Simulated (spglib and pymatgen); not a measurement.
Space group R-3m, hexagonal axes (No. 166); a = 5.2842 Å, b = 5.2842 Å, c = 26.2386 Å, α = 90.00°, β = 90.00°, γ = 120.00°

```csv
atom,site,symmetry,x,y,z
Y,6c,3m,0.0000,0.0000,0.1392
Y,3a,-3m,0.0000,0.0000,0.0000
Ir,18h,.m,0.0019,0.5009,0.0818
Ir,6c,3m,0.0000,0.0000,0.3324
Ir,3b,-3m,0.0000,0.0000,0.5000
```

Problem. Which reflections appear in the electron diffraction pattern down [211]?

Solution. one of each Friedel pair, out to 0.69 1/Å (kinematic intensities, thin crystal, no double diffraction; above 0.5 % of the strongest):

| hkl | g (1/Å) | d (Å) | I (%) |
|---|---|---|---|
| 1 -1 -1 | 0.222 | 4.508 | 38 |
| 0 1 -1 | 0.222 | 4.508 | 38 |
| 1 0 -2 | 0.231 | 4.321 | 2.5 |
| 1 -2 0 | 0.378 | 2.642 | 69 |
| 2 -1 -3 | 0.395 | 2.529 | 1.1 |
| 1 1 -3 | 0.395 | 2.529 | 1.1 |
| 2 -2 -2 | 0.444 | 2.254 | 69 |
| 0 2 -2 | 0.444 | 2.254 | 69 |
| 2 0 -4 | 0.463 | 2.160 | 58 |
| 2 -3 -1 | 0.579 | 1.726 | 17 |
| 1 -3 1 | 0.579 | 1.726 | 17 |
| 3 -2 -4 | 0.598 | 1.673 | 0.8 |
| 1 2 -4 | 0.598 | 1.673 | 0.8 |
| 3 0 -6 | 0.694 | 1.440 | 100 |

Structure: Materials Project mp-1095497, relaxed with DFT. Analysis: spglib and pymatgen, 0.01 Å.
